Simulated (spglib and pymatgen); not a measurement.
A powder of Ba$_{2}$SrI$_{6}$ is hexagonal.

Simulated powder pattern, Cu Kα1, λ = 1.54056 Å (kinematic, ideal powder, no thermal factors, no anomalous dispersion; the 18 strongest lines at most, above 1 %, up to 2θ = 90°):

```
2θ (°)  I/Imax (%)
------  ----------
26.17          100
28.49           83
29.55           51
33.61           38
34.60           33
35.62           29
40.67          8.5
44.63           12
46.93           28
49.78           24
52.42          7.6
53.11           33
55.73           11
58.44           10
59.68         10.0
64.99          7.9
76.93           11
81.12          7.2
```

Q: What lattice and cell parameters give these lines?

A: Centring P, a = b = 9.228 Å, c = 5.037 Å, α = β = 90.00°, γ = 120.00°. Lines: 26.17° (1 1 -2 1), 28.49° (2 0 -2 1), 29.55° (2 1 -3 0), 33.61° (3 0 -3 0), 34.60° (2 1 -3 1), 35.62° (0002), 40.67° (3 1 -4 0), 44.63° (3 1 -4 1), 46.93° (2 1 -3 2), 49.78° (3 0 -3 2), 52.42° (4 1 -5 0), 53.11° (3 2 -5 1), 55.73° (4 1 -5 1), 58.44° (1 1 -2 3), 59.68° (2 0 -2 3), 64.99° (4 1 -5 2), 76.93° (3 2 -5 3), 81.12° (6 1 -7 1). The structure behind the pattern has space group P-62m (No. 189); the lines alone need not fix it.

Structure: Materials Project mp-760418, relaxed with DFT. Worked out with spglib and pymatgen to 0.01 Å.
